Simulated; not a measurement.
# Mg on Ag(111): change of the work function, part 2 of 2

How does Mg on the fcc site change the work function of Ag(111) as the layer fills?

Plane-wave DFT, PBE, built-in PAW.

So far, work function, upper face (eV): step 2 (the clean slab) 4.47; step 3 (37 atoms, coverage 0.111 ML, cell 3x3) 3.59; step 4 (17 atoms, coverage 0.25 ML, cell 2x2) 3.16.

**5. Adsorbate added, k-mesh 6×6×1, coverage 0.5 ML**

System of this step: Mg/Ag(111). The cell holds 18 atoms: 16 Ag and 2 Mg. Cell: a = 5.784 Å, b = 5.784 Å, c = 27.657 Å, α = 90.0°, β = 90.0°, γ = 60.0°. Vacuum lies along c.

input.yaml

```yaml
crystal:
  lattice:
    - [5.7841334702, 1.0e-10, 0.0]
    - [2.892066735, 5.0092065241, 0.0]
    - [0.0, 0.0, 27.6572365163]
  atoms:
    - { symbol: Ag, position: [0.0, 0.0, 0.3254121212] }
    - { symbol: Ag, position: [0.1666666667, 0.1666666667, 0.4107916782] }
    - { symbol: Ag, position: [0.3333333333, 0.3333333333, 0.497158963] }
    - { symbol: Ag, position: [0.0, 0.0, 0.584340422] }
    - { symbol: Ag, position: [0.0, 0.5, 0.3254121212] }
    - { symbol: Ag, position: [0.1666666667, 0.6666666667, 0.4107916782] }
    - { symbol: Ag, position: [0.3333333333, 0.8333333333, 0.497158963] }
    - { symbol: Ag, position: [0.0, 0.5, 0.584340422] }
    - { symbol: Ag, position: [0.5, 0.0, 0.3254121212] }
    - { symbol: Ag, position: [0.6666666667, 0.1666666667, 0.4107916782] }
    - { symbol: Ag, position: [0.8333333333, 0.3333333333, 0.497158963] }
    - { symbol: Ag, position: [0.5, 0.0, 0.584340422] }
    - { symbol: Ag, position: [0.5, 0.5, 0.3254121212] }
    - { symbol: Ag, position: [0.6666666667, 0.6666666667, 0.4107916782] }
    - { symbol: Ag, position: [0.8333333333, 0.8333333333, 0.497158963] }
    - { symbol: Ag, position: [0.5, 0.5, 0.584340422] }
    - { symbol: Mg, position: [0.1666666667, 0.1666666667, 0.6745878788] }
    - { symbol: Mg, position: [0.6666666667, 0.1666666667, 0.6745878788] }
kpoints:
  mp_grid: { grid: [6, 6, 1] }
hamiltonian:
  xc: pbe
scf:
  occupations: { method: fermi_dirac, width: 0.1 }
  convergence: { dr2_threshold: 1.0e-08 }
efield:
  axis: 3
  dipole_correction: true
  ramp_position: 0.97
  ramp_width: 0.06
relax:
  f_tol: 0.02
  max_steps: 60
  constraints: [{ sites: [0, 1, 4, 5, 8, 9, 12, 13] }]
output:
  bader: true
  dos: { projected: true, e_range: [-8, 4] }
  write_potential: true
  write_density: true
  volumetric_format: npy
```

On the command line:

```
> dft run input.yaml --threads 4 --pin off --max-ram 12288MiB --backend cpu --events-out ev --progress --plain --runs-dir out
```

Run time: 7.4 min. Hardware: 4 threads of Arm Neoverse V1, shared host; peak memory 4.1 GiB.

Relaxation path:

```tsv
step	energy less that of the first step (eV)	largest force component (eV/Å)
1	0.0000	0.3542
2	-0.0769	0.1937
3	-0.0950	0.1431
4	-0.1055	0.0113
5	-0.1059	0.0060
6	-0.1061	0.0042
```

Forces are held to the 4 operations that the run works with; a distortion that breaks them can't arise in this run.

The atoms that moved most (Å):

```tsv
atom	dx	dy	dz	length
Mg17	0.000	-0.276	-0.224	0.356
Mg18	0.000	-0.276	-0.224	0.356
Ag8	0.000	0.009	0.085	0.086
Ag16	0.000	0.009	0.085	0.086
Ag12	0.000	-0.018	-0.030	0.035
Ag4	0.000	-0.018	-0.030	0.035
Ag11	0.000	0.000	0.021	0.021
Ag3	0.000	0.000	0.021	0.021
```

Final coordinates:

```
Ag Mg
1.0
     5.78413    0.00000    0.00000
     2.89207    5.00921    0.00000
     0.00000    0.00000   27.65724
Ag Mg
16 2
Direct
  0.00000 0.00000 0.32541
  0.16667 0.16667 0.41079
  0.33328 0.33343 0.49793
  0.00183 0.99633 0.58325
  0.00000 0.50000 0.32541
  0.16667 0.66667 0.41079
  0.33435 0.83130 0.49698
  0.99914 0.50171 0.58742
  0.50000 0.00000 0.32541
  0.66667 0.16667 0.41079
  0.83328 0.33343 0.49793
  0.50183 0.99633 0.58325
  0.50000 0.50000 0.32541
  0.66667 0.66667 0.41079
  0.83435 0.83130 0.49698
  0.49914 0.50171 0.58742
  0.19421 0.11158 0.66648
  0.69421 0.11158 0.66648
```

The relaxation took 6 steps and lowered the energy by 0.11 eV; the largest force on the free atoms ends at 0.0042 eV/Å.

The covered face has 3.66 eV, -0.81 eV against the clean one; the bare back face has moved by +0.05 eV, a measure of how thin the slab is.

**6. Adsorbate added, k-mesh 12×12×1, coverage 1 ML**

System of this step: Mg/Ag(111). The cell holds 5 atoms: 4 Ag and 1 Mg. Cell: a = 2.892 Å, b = 2.892 Å, c = 27.657 Å, α = 90.0°, β = 90.0°, γ = 60.0°. Vacuum lies along c.

input.yaml, the sections that differ from step 5:

```yaml
crystal:
  lattice:
    - [2.8920667351, 0.0, 0.0]
    - [1.4460333675, 2.504603262, 0.0]
    - [0.0, 0.0, 27.6572365163]
  atoms:
    - { symbol: Ag, position: [0.0, 0.0, 0.3254121212] }
    - { symbol: Ag, position: [0.3333333333, 0.3333333333, 0.4107916782] }
    - { symbol: Ag, position: [0.6666666667, 0.6666666667, 0.497158963] }
    - { symbol: Ag, position: [0.0, 0.0, 0.584340422] }
    - { symbol: Mg, position: [0.3333333333, 0.3333333333, 0.6745878788] }
kpoints:
  mp_grid: { grid: [12, 12, 1] }
relax:
  f_tol: 0.02
  max_steps: 60
  constraints: [{ sites: [0, 1] }]
output:
  bader: true
  write_potential: true
  write_density: true
  volumetric_format: npy
# hamiltonian, scf, efield: as in step 5
```

Wall time 19 s (4 threads); peak memory 0.56 GiB.

Relaxation path:

```tsv
step	energy less that of the first step (eV)	largest force component (eV/Å)
1	0.0000	0.1213
2	-0.0018	0.0577
3	-0.0023	0.0041
```

The run keeps the 6 symmetry operations that it works with, so distortions that break them were not tested.

The atoms that moved most (Å):

```tsv
atom	dx	dy	dz	length
Ag4	0.000	0.000	0.030	0.030
Mg5	0.000	0.000	-0.015	0.015
Ag3	0.000	0.000	0.010	0.010
```

The relaxation took 3 steps and lowered the energy by 0.0023 eV; the largest force on the free atoms ends at 0.0041 eV/Å.

The covered face has 3.92 eV, -0.55 eV against the clean one; the bare back face has moved by -0.05 eV, a measure of how thin the slab is.

**7. Work function against coverage**

This step: plane-wave DFT, PBE, built-in PAW; work function against coverage.

The runs are now put side by side.

This step gave:

```yaml
work_function_of_the_clean_face: 4.469 eV
largest_change_of_the_work_function: -1.306 eV
```

The work function of the covered face by coverage:

```tsv
coverage (adsorbates/nm²)	work function of the covered face (eV)
0.00	4.47
1.53	3.59
3.45	3.16
6.90	3.66
13.81	3.92
```

The dipole per adsorbate comes from the change of the cell's dipole. Coverage, by row:

```tsv
coverage (1/nm²)	coverage (ML)	work function (eV)	change (eV)	dipole per adsorbate, positive end outwards (debye)	mean height of the added atoms over the highest substrate atom (Å)
1.534	0.1111	3.594	-0.8759	1.545	2.117
3.451	0.25	3.163	-1.306	1.02	2.039
6.903	0.5	3.662	-0.8074	0.329	2.187
13.81	1	3.924	-0.5457	0.094	2.451
```

**8. The slab at 0.25 ML, atoms frozen**

This step: plane-wave DFT, PBE, built-in PAW.

System of this step: Mg/Ag(111). The cell holds 17 atoms: 16 Ag and 1 Mg. Its edges and angles: a = 5.784 Å, b = 5.784 Å, c = 27.657 Å, α = 90.0°, β = 90.0°, γ = 60.0°. Vacuum lies along c.

To see where the charge goes, the covered slab, the bare substrate and the adsorbate layer are each run at the same frozen positions and on the same grid.

input.yaml

```yaml
crystal:
  lattice:
    - [5.7841334702, 1.0e-10, 0.0]
    - [2.892066735, 5.0092065241, 0.0]
    - [0.0, 0.0, 27.6572365163]
  atoms:
    - { symbol: Ag, position: [0.0, 0.0, 0.3254121212] }
    - { symbol: Ag, position: [0.1666666667, 0.1666666667, 0.4107916782] }
    - { symbol: Ag, position: [0.3336573496, 0.3336573496, 0.4973542682] }
    - { symbol: Ag, position: [-0.0017833917, -0.0017833917, 0.5840435995] }
    - { symbol: Ag, position: [0.0, 0.5, 0.3254121212] }
    - { symbol: Ag, position: [0.1666666667, 0.6666666667, 0.4107916782] }
    - { symbol: Ag, position: [0.3336573496, 0.8326853008, 0.4973542682] }
    - { symbol: Ag, position: [-0.0017833917, 0.5035667835, 0.5840435995] }
    - { symbol: Ag, position: [0.5, 0.0, 0.3254121212] }
    - { symbol: Ag, position: [0.6666666667, 0.1666666667, 0.4107916782] }
    - { symbol: Ag, position: [0.8326853008, 0.3336573496, 0.4973542682] }
    - { symbol: Ag, position: [0.5035667835, -0.0017833917, 0.5840435995] }
    - { symbol: Ag, position: [0.5, 0.5, 0.3254121212] }
    - { symbol: Ag, position: [0.6666666667, 0.6666666667, 0.4107916782] }
    - { symbol: Ag, position: [0.8333333333, 0.8333333333, 0.4968869516] }
    - { symbol: Ag, position: [0.5, 0.5, 0.5881022207] }
    - { symbol: Mg, position: [0.1666666667, 0.1666666667, 0.6618339903] }
kpoints:
  mp_grid: { grid: [6, 6, 1] }
hamiltonian:
  xc: pbe
scf:
  occupations: { method: fermi_dirac, width: 0.1 }
  convergence: { dr2_threshold: 1.0e-08 }
efield:
  axis: 3
  dipole_correction: true
  ramp_position: 0.97
  ramp_width: 0.06
output:
  write_potential: true
  write_density: true
  volumetric_format: npy
```

It took 41 s on 4 threads; peak memory 3.2 GiB.

Numbers from this step:

* energy at zero smearing: -123369.5565 eV
* work function, upper face: 3.163 eV
* work function, lower face: 4.469 eV
* dipole along the normal: 0.2091 e·Å
* step between the vacuum levels: -1.306 eV

The work function of the upper face is 3.16 eV.

**9. The substrate of the 0.25 ML cell alone**

System of this step: Mg/Ag(111), substrate alone, atoms held. The cell holds 16 atoms: 16 Ag. Its edges and angles: a = 5.784 Å, b = 5.784 Å, c = 27.657 Å, α = 90.0°, β = 90.0°, γ = 60.0°. Vacuum lies along c.

The second part, atoms unmoved.

Changes to input.yaml since step 8:

```diff
@@ -22,3 +22,2 @@
     - { symbol: Ag, position: [0.5, 0.5, 0.5881022207] }
-    - { symbol: Mg, position: [0.1666666667, 0.1666666667, 0.6618339903] }
 kpoints:
```

Elapsed: 39 s, on 4 threads; peak memory 3.1 GiB; 2.5 min of CPU time.

Numbers from this step:

```yaml
energy_at_zero_smearing: -121446.0943 eV
work_function_upper_face: 4.473 eV
work_function_lower_face: 4.447 eV
dipole_along_the_normal: -0.004157 e·Å
step_between_the_vacuum_levels: 0.02598 eV
```

The work function of the upper face is 4.47 eV.

**10. The adsorbate layer of the 0.25 ML cell alone**

System of this step: Mg/Ag(111), adsorbate layer alone, atoms held. The cell holds 1 atom: 1 Mg. Cell: a = 5.784 Å, b = 5.784 Å, c = 27.657 Å, α = 90.0°, β = 90.0°, γ = 60.0°. Vacuum lies along c.

The third part; a free layer of atoms may carry a moment, so spin is on.

input.yaml, the sections that differ from step 9:

```yaml
crystal:
  lattice:
    - [5.7841334702, 1.0e-10, 0.0]
    - [2.892066735, 5.0092065241, 0.0]
    - [0.0, 0.0, 27.6572365163]
  atoms:
    - { symbol: Mg, position: [0.1666666667, 0.1666666667, 0.6618339903], spin: 1.0 }
magnetization:
  spin_polarized: true
# kpoints, hamiltonian, scf, efield, output: as in step 9
```

The job ended after 5.7 s (4 threads; peak memory 0.85 GiB).

Numbers from this step:

```
dipole along the normal : -1.21e-6 e·Å
```

At this spacing and smearing the free layer keeps no moment.

**11. Where the charge went at 0.25 ML**

This step: plane-wave DFT, PBE, built-in PAW; density difference on adsorption.

The densities of the parts are taken from that of the whole and averaged over planes; the first moment of what is left gives the step in the potential.

Numbers from this step:

```
largest charge moved                 : 0.005503 e/Å²
potential step from the moved charge : -1.332 eV
```

Planar mean, whole system less its parts. Table of electron density difference by z:

```tsv
z (Å)	electron density difference (e/Å³)
4	4.5e-7
5	2.6e-6
6	1.2e-5
7	3.5e-5
8	3.4e-6
9	1.9e-5
10	1.0e-4
11	-7.2e-5
12	-6.2e-5
13	6.9e-5
14	1.3e-4
15	4.2e-4
16	-0.00184
17	0.00664
18	7.1e-4
19	-0.00429
20	-9.1e-4
21	1.4e-5
22	2.5e-5
23	6.2e-6
24	1.1e-6
25	1.8e-7
```

Planar mean, whole system less its parts. Table of electrons moved below z by z:

```tsv
z (Å)	electrons moved below z (e/Å²)
4	2.7e-7
5	1.7e-6
6	8.6e-6
7	3.2e-5
8	6.5e-5
9	1.1e-5
10	1.4e-4
11	5.6e-6
12	-3.2e-4
13	1.6e-5
14	-3.2e-5
15	9.4e-4
16	-0.00107
17	-6.2e-4
18	0.00550
19	0.00258
20	1.5e-4
21	-4.8e-5
22	-1.6e-5
23	-3.4e-6
24	-8.2e-7
25	-3.8e-7
```

**12. The same run with other settings: basis.ecutrho_ratio = 6**

This step: plane-wave DFT, PBE, built-in PAW.

System of this step: Mg/Ag(111). The cell holds 5 atoms: 4 Ag and 1 Mg. Its edges and angles: a = 2.892 Å, b = 2.892 Å, c = 27.657 Å, α = 90.0°, β = 90.0°, γ = 60.0°. Vacuum lies along c.

A run with a changed input: it repeats the earlier run at 1 ML with basis.ecutrho_ratio to 6.

input.yaml, the sections that differ from step 10:

```yaml
crystal:
  lattice:
    - [2.8920667351, 0.0, 0.0]
    - [1.4460333675, 2.504603262, 0.0]
    - [0.0, 0.0, 27.6572365163]
  atoms:
    - { symbol: Ag, position: [0.0, 0.0, 0.3254121212] }
    - { symbol: Ag, position: [0.3333333333, 0.3333333333, 0.4107916782] }
    - { symbol: Ag, position: [0.6666666667, 0.6666666667, 0.497158963] }
    - { symbol: Ag, position: [0.0, 0.0, 0.584340422] }
    - { symbol: Mg, position: [0.3333333333, 0.3333333333, 0.6745878788] }
kpoints:
  mp_grid: { grid: [12, 12, 1] }
relax:
  f_tol: 0.02
  max_steps: 60
  constraints: [{ sites: [0, 1] }]
output:
  bader: true
  write_potential: true
  write_density: true
  volumetric_format: npy
basis:
  ecutrho_ratio: 6
# hamiltonian, scf, efield: as in step 10
# magnetization: removed
```

Elapsed: 19 s, on 4 threads; peak memory 0.62 GiB.

Relaxation path:

```tsv
step	energy less that of the first step (eV)	largest force component (eV/Å)
1	0.0000	0.1213
2	-0.0018	0.0577
3	-0.0023	0.0041
```

The run keeps the 6 symmetry operations that it works with, so distortions that break them were not tested.

The atoms that moved most (Å):

```tsv
atom	dx	dy	dz	length
Ag4	0.000	0.000	0.030	0.030
Mg5	0.000	0.000	-0.015	0.015
Ag3	0.000	0.000	0.010	0.010
```

The relaxed structure:

```xyz
5
Lattice="2.8921 0.0000 0.0000 1.4460 2.5046 0.0000 0.0000 0.0000 27.6572" Properties=species:S:1:pos:R:3
Ag    0.0000    0.0000    9.0000
Ag    1.4460    0.8349   11.3614
Ag    2.8921    1.6697   13.7597
Ag    0.0000    0.0000   16.1912
Mg    1.4460    0.8349   18.6425
```

Numbers from this step:

| Property | Result |
| --- | --- |
| energy at zero smearing | -32285.3636 eV |
| work function, upper face | 3.924 eV |
| work function, lower face | 4.395 eV |
| dipole along the normal | 0.01886 e·Å |
| step between the vacuum levels | -0.4712 eV |

```tsv
quantity	this run	earlier run	difference
work function, upper face (eV)	3.924	3.924	-1.2e-4
work function, lower face (eV)	4.395	4.395	1.2e-4
dipole along the normal (e·Å)	0.01886	0.01885	9.3e-6
```

Nothing in the table moves by 0.01 in its unit (for the dipole 0.5 % and 5e-5 e·Å). The run took 24 SCF cycles against 25.

First to last step the energy falls by 0.002 eV; the largest move, 0.030 Å, is that of Ag4.

**13. Varying the input: kpoints.mp_grid.grid = [18, 18, 1]**

System of this step: Ag(111). The cell holds 4 atoms: 4 Ag. Its edges and angles: a = 2.892 Å, b = 2.892 Å, c = 25.084 Å, α = 90.0°, β = 90.0°, γ = 60.0°. Vacuum lies along c.

Another changed input: it repeats the earlier run at 0 ML with kpoints.mp_grid.grid from [12, 12, 1] to [18, 18, 1].

input.yaml, the sections that differ from step 12:

```yaml
crystal:
  lattice:
    - [2.8920667351, 0.0, 0.0]
    - [1.4460333675, 2.504603262, 0.0]
    - [0.0, 0.0, 25.084087803]
  atoms:
    - { symbol: Ag, position: [0.0, 0.0, 0.3587931947] }
    - { symbol: Ag, position: [0.3333333333, 0.3333333333, 0.4529310649] }
    - { symbol: Ag, position: [0.6666666667, 0.6666666667, 0.5470689351] }
    - { symbol: Ag, position: [0.0, 0.0, 0.6412068053] }
kpoints:
  mp_grid: { grid: [18, 18, 1] }
output:
  write_potential: true
  write_density: true
  volumetric_format: npy
# hamiltonian, scf, efield, relax: as in step 12
# basis: removed
```

Run time: 19 s. Hardware: 4 threads; peak memory 0.59 GiB; 73 s of CPU time.

The steps of the relaxation:

```tsv
step	energy less that of the first step (eV)	largest force component (eV/Å)
1	0.0000	0.1454
2	-0.0041	0.0590
3	-0.0057	0.0047
```

The run keeps the 6 symmetry operations that it works with, so distortions that break them were not tested.

The atoms that moved most (Å):

```tsv
atom	dx	dy	dz	length
Ag4	0.000	0.000	0.087	0.087
Ag3	0.000	0.000	0.035	0.035
```

The relaxed structure:

```cif
data_structure
_symmetry_space_group_name_H-M 'P 1'
_symmetry_Int_Tables_number 1
_cell_length_a 2.8921
_cell_length_b 2.8921
_cell_length_c 25.0841
_cell_angle_alpha 90.000
_cell_angle_beta 90.000
_cell_angle_gamma 60.000
_cell_volume 181.70
loop_
_atom_site_label
_atom_site_type_symbol
_atom_site_fract_x
_atom_site_fract_y
_atom_site_fract_z
_atom_site_occupancy
Ag1 Ag 0.00000 0.00000 0.35879 1
Ag2 Ag 0.33333 0.33333 0.45293 1
Ag3 Ag 0.66667 0.66667 0.54846 1
Ag4 Ag 0.00000 0.00000 0.64468 1
```

Numbers from this step:

| Quantity | Value |
| --- | --- |
| energy at zero smearing | -30361.5240 eV |
| work function, upper face | 4.513 eV |
| work function, lower face | 4.490 eV |
| dipole along the normal | -9.30e-4 e·Å |
| step between the vacuum levels | 0.02323 eV |

```tsv
quantity	this run	earlier run	difference
work function, upper face (eV)	4.513	4.469	0.044
dipole along the normal (e·Å)	-9.30e-4	-8.00e-4	-1.3e-4
```

What moves beyond 0.01 in its unit (for the dipole 0.5 % and 5e-5 e·Å): work function, upper face (+0.0436 eV) and dipole along the normal (-0.00013 e·Å).

**14. Summary of results**

```json
{
  "work function of the clean face": "4.47 eV",
  "work function at 0.11 ML": "3.59 eV",
  "work function at 0.25 ML": "3.16 eV",
  "work function at 0.5 ML": "3.66 eV",
  "work function at 1 ML": "3.92 eV",
  "dipole per adsorbate at 0.11 ML, positive end outwards": "1.54 D",
  "step of the potential from the moved charge at 0.25 ML, upper less lower side, atoms held": "-1.33 eV"
}
```

In words: Mg lowers the work function of Ag(111) at the lowest coverage, by 0.88 eV: the adsorbate layer has its positive end outwards. The dipole per adsorbate falls from 1.54 to 0.09 D as the layer fills. Neighbouring dipoles depolarise each other, and heights and bonding change with coverage too. The work function passes a minimum near 0.25 ML among the coverages run and rises again. The slab has 4 layers, at the tabulated experimental lattice constant, one starting site was run, and quantum-size effects of a slab this thin can reach one or two tenths of an eV.

[Logs are printed without paths, hosts, clocks, repeated set-up lines and the standing remarks that a program may print on its own settings, such as how far it seeks lower states.]

[Hosts, paths, dates, database ids (printed as entryN), source tags and the programs' standing remarks are cut or masked in the printed files.]

[Maps of the electrostatic potential energy from the program leave out the sawtooth potential of an applied field or a dipole correction, so their vacuum need not be flat; planar profiles and work functions include it.]
